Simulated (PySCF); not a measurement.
Gas-phase reaction: 3 C₂H₆ = C₃H₆ (propylene) + 3 CH₄

Method: PySCF energies plus ideal-gas RRHO corrections (1 bar). The comparison is the NASA 1993 polynomial table, which mixes measured and estimated data. † marks an energy on the PBE0/def2-TZVP geometry and frequencies. All species are closed-shell singlets. B3LYP is the form with VWN-RPA correlation.

B3LYP/def2-TZVP† gives ΔH°(298 K) = 38.4 kJ.

Task: What does PBE/def2-TZVP† give, and where does the table lie?

Result: PBE/def2-TZVP†: 52.6 kJ. Table: 47.5 kJ.
